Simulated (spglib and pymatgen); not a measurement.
Space group I4₁/a, origin choice 1 (No. 88); a = b = 5.130 Å, c = 11.628 Å, α = β = γ = 90.00°

```json
[
 {"atom": "Ag", "site": "4b", "symmetry": "-4..", "x": "0.0000", "y": "0.0000", "z": "0.5000"},
 {"atom": "Ru", "site": "4a", "symmetry": "-4..", "x": "0.0000", "y": "0.0000", "z": "0.0000"},
 {"atom": "O", "site": "16f", "symmetry": "1", "x": "0.2435", "y": "0.1531", "z": "0.0806"}
]
```

Problem. List the spots of the zero-order Laue zone for the beam along [111].

Solution. one of each Friedel pair, out to 0.71 1/Å (kinematic intensities, thin crystal, no double diffraction; above 0.5 % of the strongest):

```
hkl      g (1/Å)  d (Å)  I (%)
-------  -------  -----  -----
1 0 -1     0.213  4.693    0.7
0 1 -1     0.213  4.693    0.7
1 1 -2     0.325  3.077    100
2 0 -2     0.426  2.347    1.5
0 2 -2     0.426  2.347    1.5
2 -1 -1    0.444  2.251    5.3
1 -2 1     0.444  2.251    2.4
2 1 -3     0.507  1.974    4.9
2 -2 0     0.551  1.814     65
3 0 -3     0.639  1.564    1.2
0 3 -3     0.639  1.564    1.2
3 -1 -2    0.640  1.562     24
1 -3 2     0.640  1.562     45
2 2 -4     0.650  1.539     28
1 3 -4     0.706  1.417    0.6
```

Coordinates from mp-761035 of the Materials Project (computed, not measured). Analysis: spglib and pymatgen, 0.01 Å.
